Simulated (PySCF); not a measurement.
Gas-phase reaction: 3 B + 3 N + 3 H2 → borazine

Computed with PySCF (xtb for GFN2) and rigid-rotor harmonic-oscillator thermochemistry at 1 bar. † marks an energy on the PBE0/def2-TZVP geometry and frequencies; other levels use their own. 6-31G* has spherical d functions here. Open shells (unrestricted): B (multiplicity 2), N (multiplicity 4); the rest are closed-shell singlets. GFN2 has no spin-polarisation term. Spin-orbit splitting is ignored; it lowers the true energy and changes the entropy of B. B3LYP is the form with VWN-RPA correlation.

LDA/def2-TZVP† gives ΔH°(298 K) = -4335 kJ.

Question: What do BLYP/def2-TZVP†, GFN2-xTB, B3LYP/6-31G* give?

Answer: BLYP/def2-TZVP†: -3629 kJ; GFN2-xTB: -5392 kJ; B3LYP/6-31G*: -3634 kJ. For scale, ΔH°(298 K) is -4335 kJ at this level, -3694 kJ at ωB97M-V/def2-TZVP†, and runs from -5392 to -2621 kJ over the 18 levels computed.
